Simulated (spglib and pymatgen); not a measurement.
```
V3Re
1.0
    0.00000     3.00145     3.00145
    3.00145     0.00000     3.00145
    3.00145     3.00145     0.00000
V Re
3 1
Direct
  0.75000   0.75000   0.75000
  0.25000   0.25000   0.25000
  0.00000   0.00000   0.00000
  0.50000   0.50000   0.50000
```

Give the reciprocal lattice vectors (with 2π) and the volume of the Brillouin zone.

rows in 1/Å:
```
-1.0467   1.0467   1.0467
 1.0467  -1.0467   1.0467
 1.0467   1.0467  -1.0467
```

Zone volume 4.587 Å⁻³.

How many irreducible k-points remain of a Γ-centred 7×7×7 mesh, with time reversal?

20 of 343.

Give a standard band path and its points in this reciprocal basis.

One answer among several that fit: the path of Hinuma et al. (seekpath, lattice type cF2): Γ–X, X–U, K–Γ, Γ–L, L–W, W–X.

| point | k1 | k2 | k3 |
|---|---|---|---|
| Γ | 0.0000 | 0.0000 | 0.0000 |
| X | 0.5000 | 0.0000 | 0.5000 |
| U | 0.6250 | 0.2500 | 0.6250 |
| K | 0.3750 | 0.3750 | 0.7500 |
| L | 0.5000 | 0.5000 | 0.5000 |
| W | 0.5000 | 0.2500 | 0.7500 |

Coordinates from mp-865385 of the Materials Project (computed, not measured). Worked out with spglib and pymatgen to 0.01 Å.
